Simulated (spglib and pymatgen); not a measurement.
**Pr3Bi4Pt3: one structure**

```
CELL_PARAMETERS angstrom
     -5.08456     5.08456     5.08456
      5.08456    -5.08456     5.08456
      5.08456     5.08456    -5.08456
ATOMIC_POSITIONS crystal
  Pr 0.12500 0.87500 0.25000
  Pr 0.37500 0.62500 0.75000
  Pr 0.25000 0.12500 0.87500
  Pr 0.75000 0.37500 0.62500
  Pr 0.87500 0.25000 0.12500
  Pr 0.62500 0.75000 0.37500
  Bi 0.33404 0.33404 0.33404
  Bi 0.66596 0.50000 0.00000
  Bi 0.50000 0.00000 0.16596
  Bi 0.00000 0.66596 0.50000
  Bi 0.16596 0.50000 0.00000
  Bi 0.83404 0.83404 0.83404
  Bi 0.00000 0.16596 0.50000
  Bi 0.50000 0.00000 0.66596
  Pt 0.62500 0.37500 0.25000
  Pt 0.87500 0.12500 0.75000
  Pt 0.25000 0.62500 0.37500
  Pt 0.75000 0.87500 0.12500
  Pt 0.37500 0.25000 0.62500
  Pt 0.12500 0.75000 0.87500
```

Problem. Give the reciprocal lattice vectors (with 2π) and the volume of the Brillouin zone.

Solution. rows in 1/Å:
```
0.0000  0.6179  0.6179
0.6179  0.0000  0.6179
0.6179  0.6179  0.0000
```

Zone volume 0.4718 Å⁻³.

Problem. How many irreducible k-points remain of a Γ-centred 3×3×3 mesh, with time reversal?

Solution. 4 of 27.

Structure: Materials Project mp-1209333, relaxed with DFT. Worked out with spglib and pymatgen to 0.01 Å.
